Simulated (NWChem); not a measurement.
Everything below was run with NWChem. System: Sb₄, charge 1, spin multiplicity 2, at the geometry of a parent with another charge or spin, in a state set for the comparison that need not be this species' ground state. Its SCF solution wasn't tested for a lower state. Level: UB3LYP/def2-TZVP with def2 effective core potentials on Sb, VWN1-RPA local correlation.

Input file:

```
start mol
memory heap 200 mb stack 900 mb global 1100 mb
charge 1
geometry units angstroms nocenter noautoz
  Sb     0.000000     1.432017     1.012593
  Sb     0.000000    -1.432017     1.012593
  Sb    -1.432025     0.000000    -1.012593
  Sb     1.432025     0.000000    -1.012593
  symmetry group C2v
end
basis spherical
  * library def2-tzvp
end
ecp
  Sb library def2-ecp
end
dft
  xc b3lyp
  odft
  mult 2
  semidirect memsize 60000000 filesize 0
  iterations 100
end
task dft energy
```

NWChem printed:

```
             Northwest Computational Chemistry Package (NWChem) 7.3.0
             --------------------------------------------------------

                                NWChem Input Module
                                -------------------

 Scaling coordinates for geometry "geometry" by  1.889725989
 (inverse scale =  0.529177249)

 Turning off AUTOSYM since
 SYMMETRY directive was detected!

                             Geometry "geometry" -> ""
                             -------------------------

 Output coordinates in angstroms (scale by  1.889725989 to convert to a.u.)

  No.       Tag          Charge          X              Y              Z
 ---- ---------------- ---------- -------------- -------------- --------------
    1 Sb                  51.0000     0.00000000     1.43201700     1.01259300
    2 Sb                  51.0000     0.00000000    -1.43201700     1.01259300
    3 Sb                  51.0000    -1.43202500     0.00000000    -1.01259300
    4 Sb                  51.0000     1.43202500     0.00000000    -1.01259300

 Effective nuclear repulsion energy (a.u.)    2883.4551925680

            Nuclear Dipole moment (a.u.)
            ----------------------------
        X                 Y               Z
 ---------------- ---------------- ----------------
     0.0000000000     0.0000000000     0.0000000000

      Symmetry information
      --------------------

 Group name             C2v
 Group number             16
 Group order               4
 No. of unique centers     2

      Symmetry unique atoms

     1    3


 Summary of "ao basis" -> "" (spherical)
 ------------------------------------------------------------------------------
       Tag                 Description            Shells   Functions and Types
 ---------------- ------------------------------  ------  ---------------------
 *                         def2-tzvp                  on all atoms

                                 NWChem DFT Module
                                 -----------------

 Summary of "ao basis" -> "ao basis" (spherical)
 ------------------------------------------------------------------------------
       Tag                 Description            Shells   Functions and Types
 ---------------- ------------------------------  ------  ---------------------
 Sb                        def2-tzvp                16       50   6s5p3d2f

 Summary of "ao basis" -> "ao basis" (spherical)
 ------------------------------------------------------------------------------
       Tag                 Description            Shells   Functions and Types
 ---------------- ------------------------------  ------  ---------------------
 Sb                        def2-tzvp                16       50   6s5p3d2f

      Symmetry analysis of basis
      --------------------------

        a1         66
        a2         34
        b1         50
        b2         50

            General Information
            -------------------
          SCF calculation type: DFT
          Wavefunction type:  spin polarized.
          No. of atoms     :     4
          No. of electrons :    91
           Alpha electrons :    46
            Beta electrons :    45
          Charge           :     1
          Spin multiplicity:     2
          Use of symmetry is: on ; symmetry adaption is: on
          Maximum number of iterations: 100
          AO basis - number of functions:   200
                     number of shells:    64
          Convergence on energy requested:  1.00D-06
[...]
    20     -0.221757  1 Sb py                70     -0.221757  2 Sb py
    12     -0.210624  1 Sb pz                62      0.210624  2 Sb pz

   alpha - beta orbital overlaps
   -----------------------------

   alpha      1      2      3      4      5      6      7      8      9     10
    beta      1      2      3      4      5      6      7      8      9     10
 overlap   1.000  1.000  1.000  1.000  1.000  0.999  0.999  1.000  1.000  0.998

   alpha     11     12     13     14     15     16     17     18     19     20
    beta     11     12     13     14     15     16     17     18     19     20
 overlap   0.999  1.000  0.999  0.999  1.000  1.000  0.989  1.000  0.998  0.998

   alpha     21     22     23     24     25     26     27     28     29     30
    beta     21     22     24     25     23     26     27     28     29     31
 overlap   0.863  0.988  0.994  0.993  0.863  0.989  0.990  0.998  1.000  0.998

   alpha     31     32     33     34     35     36     37     38     39     40
    beta     30     33     32     34     35     36     37     39     40     38
 overlap   0.992  0.994  1.000  0.994  0.993  0.993  1.000  1.000  1.000  1.000

   alpha     41     42     43     44     45     46     47     48     49     50
    beta     41     43     44     42     46     45     49     47     48     51
 overlap   1.000  0.999  0.999  1.000  1.000  1.000  1.000  0.990  0.990  0.990

   alpha     51     52     53     54     55     56     57     58     59     60
    beta     52     50     53     55     56     54     58     59     60     57
 overlap   0.990  1.000  0.998  0.993  0.993  0.993  0.998  0.993  0.993  0.994

   alpha     61     62     63     64     65     66     67     68     69     70
    beta     61     62     63     64     65     68     66     67     70     69
 overlap   0.999  0.999  0.995  0.995  0.998  1.000  1.000  1.000  1.000  0.999

   alpha     71     72     73     74     75     76     77     78     79     80
    beta     72     73     74     71     75     76     79     77     78     81
 overlap   0.944  0.944  1.000  1.000  0.944  0.944  1.000  1.000  1.000  1.000

   alpha     81     82     83     84     85     86     87     88     89     90
    beta     80     82     85     83     84     86     87     88     89     91
 overlap   1.000  1.000  1.000  1.000  1.000  1.000  1.000  1.000  1.000  1.000

   alpha     91     92     93     94     95     96     97     98     99    100
    beta     92     90     93     94     95     97     98     96     99    100
 overlap   1.000  1.000  0.989  1.000  0.989  1.000  1.000  1.000  1.000  1.000

   alpha    101    102    103    104    105    106    107    108    109    110
    beta    101    102    103    104    105    106    110    107    108    109
 overlap   0.999  0.999  1.000  1.000  1.000  1.000  1.000  1.000  1.000  1.000

   alpha    111    112    113    114    115    116    117    118    119    120
    beta    111    112    113    116    114    115    117    118    119    120
 overlap   1.000  1.000  1.000  1.000  0.997  0.997  1.000  1.000  0.997  0.997

   alpha    121    122    123    124    125    126    127    128    129    130
    beta    122    121    123    124    125    126    127    128    129    130
 overlap   1.000  1.000  0.998  0.998  0.998  0.998  0.998  0.998  1.000  0.999

   alpha    131    132    133    134    135    136    137    138    139    140
    beta    131    132    133    134    135    136    137    138    139    140
 overlap   0.999  1.000  1.000  1.000  1.000  1.000  1.000  0.994  0.994  1.000

   alpha    141    142    143    144    145    146    147    148    149    150
    beta    141    142    143    144    145    146    147    148    149    150
 overlap   0.994  0.994  1.000  1.000  1.000  1.000  1.000  1.000  1.000  1.000

   alpha    151    152    153    154    155    156    157    158    159    160
    beta    152    151    153    154    155    156    157    158    159    160
 overlap   0.988  1.000  0.988  1.000  1.000  1.000  1.000  1.000  1.000  1.000

   alpha    161    162    163    164    165    166    167    168    169    170
    beta    161    162    163    164    165    166    167    168    169    170
 overlap   1.000  1.000  1.000  0.999  0.999  1.000  0.999  0.999  1.000  1.000

   alpha    171    172    173    174    175    176    177    178    179    180
    beta    171    172    173    174    175    176    177    178    179    180
 overlap   1.000  1.000  1.000  1.000  1.000  1.000  1.000  1.000  1.000  1.000

   alpha    181    182    183    184    185    186    187    188    189    190
    beta    181    182    183    184    185    186    187    188    189    190
 overlap   1.000  1.000  1.000  1.000  1.000  1.000  1.000  1.000  1.000  1.000

   alpha    191    192    193    194    195    196    197    198    199    200
    beta    191    192    193    194    195    196    197    198    199    200
 overlap   1.000  1.000  1.000  1.000  1.000  1.000  1.000  1.000  1.000  1.000

     --------------------------
     Expectation value of S2:
     --------------------------
      <S2> =      0.7551 (Exact =     0.7500)

 center of mass
 --------------
 x =   0.00000000 y =   0.00000000 z =   0.00000000

 moments of inertia (a.u.)
 ------------------
        3541.568988496123           0.000000000000           0.000000000000
           0.000000000000        3541.588773538626           0.000000000000
           0.000000000000           0.000000000000        3541.574543741478

     Multipole analysis of the density
     ---------------------------------

     L   x y z        total         alpha         beta         nuclear
     -   - - -        -----         -----         ----         -------
     0   0 0 0      1.000000    -46.000000    -45.000000     92.000000

     1   1 0 0     -0.000000      0.000000     -0.000000      0.000000
     1   0 1 0     -0.000000     -0.000000     -0.000000      0.000000
     1   0 0 1      0.000975      0.000547      0.000429      0.000000

     2   2 0 0    -63.704585   -204.065318   -196.504897    336.865630
     2   1 1 0      0.000000      0.000000     -0.000000      0.000000
     2   1 0 1      0.000000      0.000000      0.000000      0.000000
     2   0 2 0    -63.703325   -204.062634   -196.502557    336.861866
     2   0 1 1     -0.000000     -0.000000      0.000000      0.000000
     2   0 0 2    -65.858204   -202.960931   -199.761846    336.864573

 Task  times  cpu:       10.5s     wall:       10.5s

 Total times  cpu:       10.5s     wall:       10.5s
```
